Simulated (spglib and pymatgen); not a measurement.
## TiReSi: a form to analyse

An unreduced description of a crystal follows.

```yaml
crystal:
  lattice:
    - [-2.77320, -0.67162, 1.52581]
    - [-2.43676, 6.07659, -1.75410]
    - [-0.61142, 1.41284, -7.35116]
  atoms:
    - { symbol: Re, position: [0.28745, 0.90726, 0.16800] }
    - { symbol: Re, position: [0.02505, 0.64486, 0.90560] }
    - { symbol: Re, position: [0.76265, 0.16966, 0.64320] }
    - { symbol: Si, position: [0.52505, 0.90726, 0.90560] }
    - { symbol: Si, position: [0.35838, 0.24059, 0.23893] }
    - { symbol: Si, position: [0.69171, 0.57393, 0.57227] }
    - { symbol: Ti, position: [0.52505, 0.31054, 0.90560] }
    - { symbol: Ti, position: [0.92833, 0.50398, 0.30888] }
    - { symbol: Ti, position: [0.12177, 0.90726, 0.50232] }
```

**Question.** Find the space group, the conventional cell and the occupied Wyckoff positions.

**Answer.** Hexagonal, point group -6m2, Pearson symbol hP9; the primitive cell holds 9 atoms. Sites, in one of the equivalent choices of origin:

Space group P-62m (No. 189); a = 6.778 Å, b = 6.778 Å, c = 3.236 Å, α = 90.00°, β = 90.00°, γ = 120.00°

```tsv
atom	site	symmetry	x	y	z
Ti	3g	m2m	0.4033	0.4033	0.5000
Si	2c	-6..	0.3333	0.6667	0.0000
Si	1b	-62m	0.0000	0.0000	0.5000
Re	3f	m2m	0.0000	0.2624	0.0000
```

Coordinates from mp-1095145 of the Materials Project (computed, not measured). Analysis: spglib and pymatgen, 0.01 Å.
